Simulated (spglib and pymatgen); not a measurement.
# KS in P-62m

Space group P-62m (No. 189); a = b = 8.513 Å, c = 5.846 Å, α = β = 90.00°, γ = 120.00°

```json
[
 {"atom": "K", "site": "3g", "symmetry": "m2m", "x": "0.3579", "y": "0.3579", "z": "0.5000"},
 {"atom": "K", "site": "3f", "symmetry": "m2m", "x": "0.0000", "y": "0.3071", "z": "0.0000"},
 {"atom": "S", "site": "4h", "symmetry": "3..", "x": "0.3333", "y": "0.6667", "z": "0.1822"},
 {"atom": "S", "site": "2e", "symmetry": "3.m", "x": "0.0000", "y": "0.0000", "z": "0.3190"}
]
```

The cell is strained by -3 % along [001]; perpendicular directions and fractional coordinates are kept.

Which space group has the crystal after this change?

Hexagonal, point group -6m2 (order 12, from 12), Pearson symbol hP12. Sites in one of the equivalent settings:

Space group P-62m (No. 189); a = 8.513 Å, b = 8.513 Å, c = 5.671 Å, α = 90.00°, β = 90.00°, γ = 120.00°

```
atom  site  symmetry       x       y       z
----  ----  --------  ------  ------  ------
K       3g       m2m  0.3579  0.3579  0.5000
K       3f       m2m  0.0000  0.3071  0.0000
S       4h       3..  0.3333  0.6667  0.1822
S       2e       3.m  0.0000  0.0000  0.3190
```

Structure: Materials Project mp-1287, relaxed with DFT. By spglib and pymatgen, symprec 0.01 Å.
